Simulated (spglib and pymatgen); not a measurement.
# MnGeO$_{3}$ in R-3

Space group R-3, hexagonal axes (No. 148); a = b = 5.018 Å, c = 14.339 Å, α = β = 90.00°, γ = 120.00°

| atom | site | symmetry | x | y | z |
|---|---|---|---|---|---|
| Mn | 6c | 3. | 0.0000 | 0.0000 | 0.3629 |
| Ge | 6c | 3. | 0.0000 | 0.0000 | 0.1570 |
| O | 18f | 1 | 0.3465 | 0.0476 | 0.0923 |

Q: Generate every atomic position in the conventional cell.

A: 30 atoms, in fractional coordinates:

| atom | x | y | z |
|---|---|---|---|
| Mn | 0.0000 | 0.0000 | 0.3629 |
| Mn | 0.0000 | 0.0000 | 0.6371 |
| Mn | 0.3333 | 0.6667 | 0.0296 |
| Mn | 0.3333 | 0.6667 | 0.3038 |
| Mn | 0.6667 | 0.3333 | 0.6962 |
| Mn | 0.6667 | 0.3333 | 0.9704 |
| Ge | 0.0000 | 0.0000 | 0.1570 |
| Ge | 0.0000 | 0.0000 | 0.8430 |
| Ge | 0.3333 | 0.6667 | 0.5097 |
| Ge | 0.3333 | 0.6667 | 0.8237 |
| Ge | 0.6667 | 0.3333 | 0.1763 |
| Ge | 0.6667 | 0.3333 | 0.4903 |
| O | 0.0132 | 0.3809 | 0.4256 |
| O | 0.0344 | 0.3202 | 0.7590 |
| O | 0.0476 | 0.7011 | 0.9077 |
| O | 0.2857 | 0.9656 | 0.7590 |
| O | 0.2989 | 0.3465 | 0.9077 |
| O | 0.3202 | 0.2857 | 0.2410 |
| O | 0.3465 | 0.0476 | 0.0923 |
| O | 0.3678 | 0.9868 | 0.4256 |
| O | 0.3809 | 0.3678 | 0.5744 |
| O | 0.6191 | 0.6322 | 0.4256 |
| O | 0.6322 | 0.0132 | 0.5744 |
| O | 0.6535 | 0.9524 | 0.9077 |
| O | 0.6798 | 0.7143 | 0.7590 |
| O | 0.7011 | 0.6535 | 0.0923 |
| O | 0.7143 | 0.0344 | 0.2410 |
| O | 0.9524 | 0.2989 | 0.0923 |
| O | 0.9656 | 0.6798 | 0.2410 |
| O | 0.9868 | 0.6191 | 0.5744 |

Coordinates from mp-20798 of the Materials Project (computed, not measured). Worked out with spglib and pymatgen to 0.01 Å.
